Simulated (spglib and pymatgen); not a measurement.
## TiNiAs in Pnma

Space group Pnma (No. 62); a = 6.254 Å, b = 3.751 Å, c = 7.135 Å, α = 90.00°, β = 90.00°, γ = 90.00°

```
atom  site  symmetry       x       y       z
----  ----  --------  ------  ------  ------
Ti      4c       .m.  0.0263  0.2500  0.3209
Ni      4c       .m.  0.1463  0.2500  0.9380
As      4c       .m.  0.2354  0.7500  0.1219
```

All Ti atoms are moved by 0.15 Å along [110], the rest is kept.

Task: Give the symmetry of the changed crystal and its independent sites.

Result: Monoclinic, point group m (order 2, from 8), Pearson symbol mP12. Geometry alone; nothing is said of energy. Sites in one of the equivalent settings:

Space group Pc (No. 7); a = 3.751 Å, b = 7.135 Å, c = 6.254 Å, α = β = γ = 90.00°

```json
[
 {"atom": "Ti", "site": "2a", "symmetry": "1", "x": "0.7294", "y": "0.0709", "z": "0.9531"},
 {"atom": "Ti", "site": "2a", "symmetry": "1", "x": "0.2294", "y": "0.4291", "z": "0.0058"},
 {"atom": "Ni", "site": "2a", "symmetry": "1", "x": "0.7500", "y": "0.3120", "z": "0.3537"},
 {"atom": "Ni", "site": "2a", "symmetry": "1", "x": "0.2500", "y": "0.1880", "z": "0.6463"},
 {"atom": "As", "site": "2a", "symmetry": "1", "x": "0.7500", "y": "0.6281", "z": "0.2354"},
 {"atom": "As", "site": "2a", "symmetry": "1", "x": "0.2500", "y": "0.1281", "z": "0.2646"}
]
```

The structure is the DFT-relaxed one (GGA, GGA+U or r2SCAN) of Materials Project entry mp-1102086. By spglib and pymatgen, symprec 0.01 Å.
